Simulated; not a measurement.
# Converging the exciton binding of GeSe (Pnma) with the mesh, part 2 of 2

Is the exciton binding of GeSe (Pnma) converged in k points?

Bethe-Salpeter equation with static RPA screening on PBE, plane waves, PAW. Known limits of the many-body steps: not at the basis limit; no spin-orbit coupling; coarse k mesh; bindings not settled in the k mesh.

So far. Step 4 (4×8×6 mesh, bands v10 to c6, scissors 0.405 eV …): The lowest singlet stands at 1.077 eV, 0.064 eV under the least direct gap on its mesh; the first exciton run gave 1.027 eV and 0.113 eV.

The database entry behind the starting cell differs from later determinations by our own check (about 0.3 % short), so it need not match the best structure at ambient conditions.

### Step 5. 4×8×8 mesh, bands v9 to c6, scissors 0.405 eV, screening to 150 eV, broadening 0.15 eV

input.yaml

```yaml
crystal:
  lattice:
    - [10.79, 0.0, 0.0]
    - [0.0, 3.82, 0.0]
    - [0.0, 0.0, 4.38]
  atoms:
    - { symbol: Ge, position: [0.121, 0.75, 0.894] }
    - { symbol: Ge, position: [0.621, 0.75, 0.606] }
    - { symbol: Ge, position: [0.379, 0.25, 0.394] }
    - { symbol: Ge, position: [0.879, 0.25, 0.106] }
    - { symbol: Se, position: [0.852, 0.75, 0.497] }
    - { symbol: Se, position: [0.352, 0.75, 0.003] }
    - { symbol: Se, position: [0.648, 0.25, 0.997] }
    - { symbol: Se, position: [0.148, 0.25, 0.503] }
kpoints:
  mp_grid: { grid: [4, 8, 8] }
hamiltonian:
  xc: pbe
scf:
  occupations: { method: fixed }
gw:
  n_empty_bands: 293
  ecut_chi: 150
  qp_bands: [v1, c1]
  qp_kpoints: []
  bse:
    transition_bands: [v9, c6]
    qp_source: scissors
    spin: singlet
    broadening: 0.15
    e_max: 5
    de: 0.05
    n_excitons: 12
    scissors: 0.405
```

The run is started by

```
$ dft run input.yaml --threads 3 --pin off --max-ram 64512MiB --backend cuda --events-out ev --progress --plain --runs-dir out --devices 1 --max-vram 24GiB  # rebuilt from the run's record
```

Numbers of over 12 decimals in the logs are rounded to 6 here.

Log:

```text
GPUs: using 1 of 1 available (devices: 1).
[...]
GPU FFT provider: cuFFT
GPU libraries: cuBLAS 13.8.2, cuFFT 12.4.0, cuSOLVER 12.3.4
Crystal: 8 atoms, lattice volume = 180.534 Å³
Basis set: ecut = 420 eV, 3547 PW (Γ)
Bands: 72, of which v1, the nominal top of the filled ones, is band 60 counted from 1 (59 counted from 0)
Symmetry: 8 space group operations
[...]
k-points: 75 of 256
[...]
k-point 74: bands = [... 56 lower, 7.3871, 7.3871, 7.3871, 7.3871, 11.4480, 11.4480, 11.4480, 11.4480, ... 8 higher]
--- G₀W₀: static screening alone, 256 q-points, 293 empty bands' worth ---
[...]
no quasiparticle row is asked (gw.qp_kpoints: []): no self-energy is formed
[...]
direct gap over the transition bands E_g = 1.1409 eV
[...]
solver: dense (14766 poles)
[...]
[key lines of the parts left out:]
SCF converged after 6 iterations
Free energy (F): -39057.943551 eV
Fermi energy:    8.827968 eV
```

The job ended after 8.3 min (1 × NVIDIA H100 80GB HBM3 (shared by 3 runs) with 3 threads of AMD EPYC 7R13 (Zen 3), shared host; peak memory 8.5 GiB; 20 min of CPU time).

This step gave:

| Property | Result |
| --- | --- |
| RPA ε∞ on this mesh (eigenvalues) | 16.26, 16.45, 16.65 |
| lowest singlet exciton | 1.082 eV |
| binding of the lowest state below the direct gap | 0.05935 eV |
| first strong exciton (over a fiftieth of the strongest listed) | 1.082 eV |
| direct gap of the transition levels | 1.141 eV |
| transitions in the window | 14766 |

The binding is 0.86 times the screened Coulomb term of one mesh cell (0.07 eV), so it is not shown settled.

The lowest singlet stands at 1.082 eV, 0.059 eV under the least direct gap on its mesh; the first exciton run gave 1.027 eV and 0.113 eV.

Lorentzian half-width 0.15 eV; transition window only. Limits: finite bands, cutoff and mesh; no spin-orbit coupling; exciton not shown settled in the k mesh. The ε₂ by photon energy; read off at these points:

```
photon energy (eV)  BSE xx  BSE yy  BSE zz  no interaction, no local fields xx  no interaction, no local fields yy  no interaction, no local fields zz
             0.000       0       0       0                                   0                                   0                                   0
             0.250   0.157   0.134   0.142                               0.126                               0.104                               0.120
             0.500   0.340   0.283   0.310                               0.271                               0.219                               0.257
             0.750   0.594   0.468   0.548                               0.462                               0.357                               0.438
             1.000    1.02   0.725    1.00                               0.758                               0.541                               0.735
             1.250    1.95    1.13    1.93                                1.33                               0.813                                1.36
             1.500    5.08    1.89    4.33                                3.00                                1.28                                2.89
             1.750    12.7    3.87   10.00                                7.37                                2.32                                7.40
             2.000    17.6    11.4    11.3                                14.5                                6.06                                10.3
             2.250    20.3    17.6    10.6                                16.7                                11.4                                10.2
             2.300    20.5    19.0    10.4                                17.0                                12.0                                9.84
             2.500    17.4    31.4    14.6                                16.9                                18.0                                11.2
             2.650    15.8    36.2    20.5                                14.6                                25.5                                16.1
             2.750    16.5    35.7    23.1                                14.4                                28.2                                18.4
             3.000    15.6    31.7    26.5                                16.0                                31.8                                23.1
             3.250    15.1    25.8    26.0                                15.3                                27.7                                26.2
             3.400    16.4    21.7    24.7                                17.1                                25.8                                26.9
             3.500    16.1    18.7    22.3                                18.0                                23.9                                26.9
             3.750    15.5    16.2    18.3                                19.8                                19.2                                22.1
             3.850    14.8    16.1    17.2                                20.2                                18.9                                21.3
             4.000    14.0    15.3    16.2                                18.7                                19.2                                20.2
             4.250    12.1    12.5    14.3                                17.2                                17.6                                20.9
             4.500    11.8    9.36    10.6                                16.5                                13.8                                15.4
             4.750    10.0    7.55    9.21                                14.2                                11.1                                13.5
             5.000    8.72    6.33    6.89                                11.1                                8.92                                9.77
```

### Step 6. The runs together

Times are wall times on 1 × NVIDIA H100 80GB HBM3 (shared by 3 runs) with 3 threads of AMD EPYC 7R13 (Zen 3), shared host, good to a factor of about two.

```
 mesh  window  start  shift (eV)  cutoff (eV)  matrix size  direct gap (eV)  lowest singlet (eV)  binding (eV)  mesh cell's term (eV)     time
2×4×4  v12–c6    PBE       0.405          150         2400            1.140                1.027         0.113                  0.147     31 s
2×6×6  v12–c6    PBE       0.405          150         5328            1.138                1.059         0.079                  0.097     94 s
4×8×6  v10–c6    PBE       0.405          150        11736            1.141                1.077         0.064                  0.077  4.2 min
4×8×8   v9–c6    PBE       0.405          150        14766            1.141                1.082         0.059                  0.069  8.3 min
```

### Step 7. What came out

```
2×4×4 : lowest singlet 1.027 eV, binding 0.113 eV
2×6×6 : lowest singlet 1.059 eV, binding 0.079 eV
4×8×6 : lowest singlet 1.077 eV, binding 0.064 eV
4×8×8 : lowest singlet 1.082 eV, binding 0.059 eV
```

What this shows: From 2×4×4 to 4×8×8 the binding goes from 0.113 eV to 0.059 eV, for 16 times the time. The last step moves it by −0.005 eV, and the binding is still under twice the mesh cell's own term. The band window was narrowed on the denser meshes to hold the matrix down, which also moves the result a little. Binding against the mesh cell's term falls near a line of slope 0.70. While the binding follows that term, no limit can be read from the line. One cell of this mesh carries a screened Coulomb term of about 0.07 eV (Madelung constant of a cube times e² over ε∞ and the supercell's size, a rough estimate for this lattice), and the binding is 0.86 times that, so much of it may be the mesh's own, and it is not shown settled. The window of bands is narrow; wider windows bind more. These are zero-momentum states under the direct gap; where the gap is indirect they can lie above it. The many-body steps are scalar-relativistic: spin-orbit coupling is not in them.

[Paths, hosts, dates, memory and timing lines, banners, echoed tables and standing remarks are left out of the program output.]

[Logs are printed without paths, hosts, clocks, repeated set-up lines and the standing remarks that a program may print on its own settings, such as how far it seeks lower states.]

[Runs of the session that timed out or met a known fault of the program may be left out.]

[Cells called generated may have been cut or substituted from an entry of the Crystallography Open Database or the Materials Project.]

[Hosts, paths, dates, database ids (printed as entryN), source tags and the programs' standing remarks are cut or masked in the printed files.]
